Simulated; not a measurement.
A self-consistent single point of BiClO (P4/nmm, 6 atoms in the cell) with the unnamed code.

Level of theory: HSE06, default PAW files made with PBE (plane waves; the unnamed code).

```
BiClO
1.0
    3.84668     0.00000     0.00000
    0.00000     3.84668     0.00000
    0.00000     0.00000     7.40327
Bi Cl O
2 2 2
Direct
  0.00000   0.50000   0.83230
  0.50000   0.00000   0.16770
  0.50000   0.00000   0.65358
  0.00000   0.50000   0.34642
  0.00000   0.00000   0.00000
  0.50000   0.50000   0.00000
```

Reference input (self-consistent single point, DFT, HSE06, plane waves, default PAW files made with PBE): basis.ecutwfc = 420 eV; kpoints.mp_grid.grid = 5 5 2; hamiltonian.xc = hse06; hamiltonian.pseudopotentials = {kind: paw} (the program's default PAW files); scf.occupations.method = fixed. This run's input differs from it in these lines:

```diff
@@ -22,2 +22,3 @@
   occupations: { method: fixed }
+  exx: { singularity: gygi_baldereschi }
 output:
```

Log, with long lists cut:

```
   [... inner SCF lines left out ...]
SCF 1 stopped early in 3 iterations: F = -28089.314148 eV  dr2 = 4.83e-4
Functional: x = pbe(κ = 0.804, μ = 0.2195149727645171) + 0.25 (exact − pbe) at short range (hse, ω = 0.20786987370883472 Å⁻¹), c = pbe(β = 0.06672455060314922); HSE06 as pw.x's `hse` composes it (authors' and Libxc's form: `xc: wpbeh`)
Exchange kernel: α = 0.2500, screened, ω = 0.2079 Å⁻¹, Gygi–Baldereschi correction, v(0) = 1046.7649 eV·Å³, q-mesh 5×5×2, nearest image of the exchange supercell L = 14.81 Å, pair-density grid 20×20×36, without the augmentation charges, whose [...]
SCF 2 stopped early in 7 iterations: F = -28097.404307 eV  dr2 = 5.43e-6
hybrid outer 1: dexx = +1.959e-2 eV, tail = 6.72e-5 eV
Exchange kernel: α = 0.2500, screened, ω = 0.2079 Å⁻¹, Gygi–Baldereschi correction, v(0) = 1046.7649 eV·Å³, q-mesh 5×5×2, nearest image of the exchange supercell L = 14.81 Å, pair-density grid 20×20×36, without the augmentation charges, whose [...]
SCF 3 converged in 5 iterations: F = -28097.403766 eV  dr2 = 4.45e-10
hybrid outer 2: dexx = +9.164e-7 eV, tail = 1.68e-8 eV, Δε = 3.19e-3 eV (about 6.61e-5 eV left of the loop's levels), ΔF = 6.11e-4 eV/Å (tail 1.76e-4)
hybrid SCF converged: 2 outer / 12 inner (+3 warm-up), last move |dexx| = 9.16e-7 eV, tail = 1.68e-8 eV
Stability not checked (fock_operator)
Free energy (F): -28097.403766 eV
Frozen-core exchange: fock
Internal energy: -28097.403766 eV  (E = F + TS)
E sigma→0 (E₀):  -28097.403766 eV
Fermi energy:    7.489071 eV
--- Forces (eV/Å), atoms counted from 1 ---
  atom   1  Bi     0.00000000     0.00000000    -0.19874010
  atom   2  Bi     0.00000000     0.00000000     0.19874010
  atom   3  Cl     0.00000000     0.00000000    -0.09212269
  atom   4  Cl     0.00000000     0.00000000     0.09212269
  atom   5  O      0.00000000     0.00000000    -0.00000000
  atom   6  O      0.00000000     0.00000000     0.00000000
--- Stress (GPa, compression-positive) ---
        3.508787       0.000000       0.000000
        0.000000       3.508787       0.000000
        0.000000       0.000000       3.247274
  P = ⅓ Tr σ = 3.4216 GPa (34.216 kbar)
  The stress holds the Pulay correction. Without it, at fixed plane waves, as pw.x and ABINIT print it: P = 3.2278 GPa
```

The run converged, with 15 iterations in all over 3 SCF loops. Against the reference run the pressure stays at 3.42 GPa, the largest force hardly changes (0.198 to 0.199 eV/Å) and the gap on the mesh stays at 3.569 eV.

The starting cell comes from a database of computed structures (which also holds hypothetical and non-ambient phases and stackings), without a prior relaxation at this level. Its lattice was rescaled by a random factor within 2.5 % of one. Spin-orbit coupling is off. With a pressure of about 3 GPa the cell is away from its equilibrium volume at this level. The unnamed code's pressure includes its estimate of the finite-basis (Pulay) stress.

Cost on one core of a shared machine: roughly 80 s.

Keys are those of the unnamed code.
